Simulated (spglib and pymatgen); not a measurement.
Space group P2₁/m (No. 11); a = 4.2994 Å, b = 6.9268 Å, c = 6.5282 Å, α = 90.00°, β = 95.29°, γ = 90.00°

```
atom  site  symmetry       x       y       z
----  ----  --------  ------  ------  ------
Lu      2e         m  0.5365  0.2500  0.6306
Se      2e         m  0.3214  0.2500  0.1480
O       2e         m  0.4125  0.7500  0.0278
O       4f         1  0.4537  0.0717  0.3240
F       2e         m  0.0368  0.2500  0.6413
```

**Question.** Which reflections appear in the electron diffraction pattern down [112]?

**Answer.** one of each Friedel pair, out to 0.98 1/Å (kinematic intensities, thin crystal, no double diffraction; above 0.5 % of the strongest):

| hkl | g (1/Å) | d (Å) | I (%) |
|---|---|---|---|
| 1 -1 0 | 0.275 | 3.642 | 5.7 |
| 1 1 -1 | 0.304 | 3.289 | 0.7 |
| 2 0 -1 | 0.478 | 2.091 | 100 |
| 1 -3 1 | 0.522 | 1.916 | 26 |
| 2 -2 0 | 0.549 | 1.821 | 6.2 |
| 1 3 -2 | 0.569 | 1.758 | 21 |
| 3 -1 -1 | 0.718 | 1.393 | 7.0 |
| 3 1 -2 | 0.753 | 1.328 | 0.6 |
| 3 -3 0 | 0.824 | 1.214 | 11 |
| 1 -5 2 | 0.827 | 1.210 | 8.5 |
| 2 4 -3 | 0.851 | 1.174 | 3.2 |
| 1 5 -3 | 0.877 | 1.141 | 11 |
| 3 3 -3 | 0.912 | 1.096 | 11 |
| 4 0 -2 | 0.956 | 1.046 | 14 |
| 4 -2 -1 | 0.976 | 1.024 | 3.3 |
| 0 6 -3 | 0.981 | 1.019 | 5.4 |

Coordinates from mp-1095437 of the Materials Project (computed, not measured). (spglib and pymatgen; tolerance 0.01 Å.)
